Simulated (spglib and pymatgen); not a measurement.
# Tb5SbAu2 in I4/mcm

```cif
data_Au8Sb4Tb20
_chemical_formula_sum 'Tb20 Sb4 Au8'
_space_group_name_H-M_alt 'I4/mcm'
_space_group_IT_number 140
_space_group_name_Hall '-I 4 2c'
_cell_length_a 8.15276
_cell_length_b 8.15276
_cell_length_c 13.02898
_cell_angle_alpha 90.000
_cell_angle_beta 90.000
_cell_angle_gamma 90.000
loop_
_atom_site_label
_atom_site_type_symbol
_atom_site_symmetry_multiplicity
_atom_site_Wyckoff_symbol
_atom_site_fract_x
_atom_site_fract_y
_atom_site_fract_z
_atom_site_occupancy
Tb1 Tb 4 c 0.00000 0.00000 0.00000 1
Tb2 Tb 16 l 0.34299 0.15701 0.14206 1
Sb1 Sb 4 a 0.00000 0.00000 0.25000 1
Au1 Au 8 h 0.13627 0.36373 0.00000 1
```

**Question.** How many optical modes are there at Γ, of which symmetry, and which show in IR and Raman spectra?

**Answer.** Point group 4/mmm, 16 atoms in the primitive cell, 48 modes. Γ = 3A1g + 3A2g + 2B1g + 3B2g + 5Eg + 2A1u + 5A2u + 3B1u + B2u + 8Eu. Acoustic: A2u + Eu. IR active: 4A2u + 7Eu. Raman active: 3A1g + 2B1g + 3B2g + 5Eg. Silent: 3A2g + 2A1u + 3B1u + B2u. (Labels as in phonopy's character tables, standard setting.)

**Question.** Which tensor components does the point group allow?

**Answer.** Point group: 4/mmm
Centre of inversion: yes
Chiral (Sohncke) group: no
Spontaneous polarisation: forbidden
Dielectric tensor: 2 independent; non-zero ε11, ε22, ε33
Piezoelectric tensor: all zero
Elastic tensor: 6 independent; non-zero C11, C12, C13, C22, C23, C33, C44, C55, C66

(Cartesian frame: a along x, b in the xy plane; Voigt indices.)

Structure: Materials Project mp-1179018, relaxed with DFT. Analysis: spglib and pymatgen, 0.01 Å.
